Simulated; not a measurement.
The crystal is SnSeS (1T monolayer).

The cell holds 3 atoms: 1 Sn, 1 S and 1 Se. Cell: a = 3.697 Å, b = 3.697 Å, c = 29.300 Å, α = 90.0°, β = 90.0°, γ = 120.0°. Vacuum lies along c.

```
Sn S Se
1.0
     3.69696    0.00000    0.00000
    -1.84848    3.20166    0.00000
     0.00000    0.00000   29.30000
Sn S Se
1 1 1
Direct
  0.00000 0.00000 0.50261
  0.33333 0.66667 0.55239
  0.66667 0.33333 0.44761
```

The structure was relaxed with PBEsol-D3(BJ). The runs that relaxed it are not among those shown.

Gaps computed with an electronic-structure code without a self-energy: PBEsol 0.87 eV and PBEsol+SOC 0.74 eV.

Question: What gap should G0W0 on PBEsol give (6×6×1 mesh, 511 empty bands, screening to 75 eV, PAW set soft_1 files)?

About 2.00 eV: on its mesh the run moves the gap from 0.87 eV by +1.12 eV. Spin-orbit coupling is not in that value; its −0.14 eV at the PBEsol level would bring it to about 1.86 eV. Bands and cutoff are finite, so the gap is not at the basis limit. The miss can reach some tenths of an eV and take either sign; the mesh is an error of its own. The mesh in the plane is coarse for a sheet; gap and any exciton binding can still move on denser ones. The many-body steps are scalar-relativistic: spin-orbit coupling is not in them.

Wall times in the study that this comes from, which may hold more runs than are used here (SnSeS, 3 atoms, k-mesh 6×6×1, cutoff 420 eV), all on 4 threads of Arm Neoverse V1, shared host:

| run | level | empty bands | screening cutoff | frequencies | wall time |
| --- | --- | --- | --- | --- | --- |
| SCF and bands | PBEsol | – | – | – | 5.7 s |
| G0W0 | PBEsol | 511 | 75 eV | contour deformation | 7.9 min |
| SCF and bands | PBEsol, spin-orbit | – | – | – | 25 s |

[Paths, hosts, dates, memory and timing lines, banners, echoed tables and standing remarks are left out of the program output.]

[Logs are printed without paths, hosts, clocks, repeated set-up lines and the standing remarks that a program may print on its own settings, such as how far it seeks lower states.]

[Runs of the session that timed out or met a known fault of the program may be left out.]

[Cells called generated may have been cut or substituted from an entry of the Crystallography Open Database or the Materials Project.]

[Hosts, paths, dates, database ids (printed as entryN), source tags and the programs' standing remarks are cut or masked in the printed files.]
